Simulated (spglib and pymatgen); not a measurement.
```cif
data_Li20O36P8V4
_chemical_formula_sum 'Li20 V4 P8 O36'
_space_group_name_H-M_alt 'I4/mcm'
_space_group_IT_number 140
_space_group_name_Hall '-I 4 2c'
_cell_length_a 9.35358
_cell_length_b 9.35358
_cell_length_c 7.94995
_cell_angle_alpha 90.000
_cell_angle_beta 90.000
_cell_angle_gamma 90.000
loop_
_atom_site_label
_atom_site_type_symbol
_atom_site_symmetry_multiplicity
_atom_site_Wyckoff_symbol
_atom_site_fract_x
_atom_site_fract_y
_atom_site_fract_z
_atom_site_occupancy
Li1 Li 4 b 0.00000 0.50000 0.25000 1
Li2 Li 16 j 0.00000 0.22467 0.25000 1
V1 V 4 c 0.00000 0.00000 0.00000 1
P1 P 8 h 0.20700 0.29300 0.00000 1
O1 O 16 k 0.18135 0.12753 0.00000 1
O2 O 16 l 0.14022 0.35978 0.15972 1
O3 O 4 a 0.00000 0.00000 0.25000 1
```

**Question.** How many optical modes are there at Γ, of which symmetry, and which show in IR and Raman spectra?

**Answer.** Point group 4/mmm, 34 atoms in the primitive cell, 102 modes. Γ = 6A1g + 7A2g + 5B1g + 8B2g + 11Eg + 4A1u + 9A2u + 5B1u + 4B2u + 16Eu. Acoustic: A2u + Eu. IR active: 8A2u + 15Eu. Raman active: 6A1g + 5B1g + 8B2g + 11Eg. Silent: 7A2g + 4A1u + 5B1u + 4B2u. (Labels as in phonopy's character tables, standard setting.)

**Question.** Can this crystal be polar, piezoelectric or chiral, and how many independent tensor components has it?

**Answer.** 
| Quantity | Result |
|---|---|
| Point group | 4/mmm |
| Centre of inversion | yes |
| Chiral (Sohncke) group | no |
| Spontaneous polarisation | forbidden |
| Dielectric tensor | 2 independent; non-zero ε11, ε22, ε33 |
| Piezoelectric tensor | all zero |
| Elastic tensor | 6 independent; non-zero C11, C12, C13, C22, C23, C33, C44, C55, C66 |

(Cartesian frame: a along x, b in the xy plane; Voigt indices.)

The structure is the DFT-relaxed one (GGA, GGA+U or r2SCAN) of Materials Project entry mp-559308. (spglib and pymatgen; tolerance 0.01 Å.)
